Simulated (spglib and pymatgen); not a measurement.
## Ti₄Mn(PO₄)₆ structure problem

```cif
data_Mn3O72P18Ti12
_chemical_formula_sum 'Ti12 Mn3 P18 O72'
_space_group_name_H-M_alt 'R-3 :H'
_space_group_IT_number 148
_space_group_name_Hall '-R 3'
_cell_length_a 8.56563
_cell_length_b 8.56563
_cell_length_c 20.92483
_cell_angle_alpha 90.000
_cell_angle_beta 90.000
_cell_angle_gamma 120.000
loop_
_atom_site_label
_atom_site_type_symbol
_atom_site_symmetry_multiplicity
_atom_site_Wyckoff_symbol
_atom_site_fract_x
_atom_site_fract_y
_atom_site_fract_z
_atom_site_occupancy
Ti1 Ti 6 c 0.00000 0.00000 0.14623 1
Ti2 Ti 6 c 0.00000 0.00000 0.36643 1
Mn1 Mn 3 a 0.00000 0.00000 0.00000 1
P1 P 18 f 0.37607 0.04933 0.08013 1
O1 O 18 f 0.47110 0.15790 0.02150 1
O2 O 18 f 0.19087 0.18183 0.19233 1
O3 O 18 f 0.03147 0.20023 0.41633 1
O4 O 18 f 0.18320 0.02090 0.07940 1
```

**Question.** Which lines does a powder of this crystal give with neutron radiation (λ = 1.5401 Å)?

**Answer.** Simulated powder pattern, neutron, λ = 1.5401 Å (kinematic, ideal powder, no thermal factors, coherent scattering alone; the 30 strongest lines at most, above 1 %, up to 2θ = 90°):

| 2θ (°) | I/Imax (%) | hkl |
|---|---|---|
| 14.62 | 10 | (0 1 -1 2) |
| 20.72 | 12 | (1 1 -2 0) |
| 24.36 | 100 | (1 1 -2 3)+(2 -1 -1 3) |
| 25.51 | 20 | (0006) |
| 32.17 | 24 | (2 1 -3 1)+(3 -1 -2 1) |
| 36.29 | 10 | (3 0 -3 0) |
| 36.31 | 9.5 | (3 -1 -2 4)+(2 1 -3 4) |
| 36.38 | 36 | (0 1 -1 8) |
| 42.15 | 45 | (2 2 -4 0) |
| 44.19 | 36 | (2 2 -4 3)+(4 -2 -2 3) |
| 44.24 | 17 | (2 1 -3 7)+(3 -1 -2 7) |
| 44.96 | 12 | (1 0 -1 10) |
| 47.48 | 11 | (3 -2 -1 8)+(1 2 -3 8) |
| 49.30 | 15 | (3 1 -4 5)+(4 -1 -3 5) |
| 54.05 | 27 | (4 -3 -1 7)+(1 3 -4 7) |
| 66.92 | 16 | (3 1 -4 11)+(4 -1 -3 11) |
| 70.78 | 11 | (6 -1 -5 1)+(5 1 -6 1) |
| 70.98 | 20 | (1 1 -2 15)+(2 -1 -1 15) |
| 73.27 | 28 | (5 0 -5 8) |
| 74.68 | 10 | (6 -5 -1 5)+(1 5 -6 5) |
| 77.05 | 17 | (6 0 -6 0) |
| 78.51 | 17 | (5 1 -6 7)+(6 -1 -5 7) |
| 79.03 | 16 | (0 5 -5 10) |
| 80.88 | 42 | (1 5 -6 8)+(6 -5 -1 8) |
| 82.25 | 9.4 | (7 -4 -3 5)+(3 4 -7 5) |
| 82.42 | 25 | (2 2 -4 15)+(4 -2 -2 15) |
| 82.97 | 15 | (0 0 0 18) |
| 85.99 | 20 | (4 3 -7 7)+(7 -3 -4 7) |
| 86.50 | 24 | (6 -1 -5 10)+(5 1 -6 10) |
| 89.76 | 13 | (1 5 -6 11)+(6 -5 -1 11) |

Structure: Materials Project mp-19383, relaxed with DFT. By spglib and pymatgen, symprec 0.01 Å.
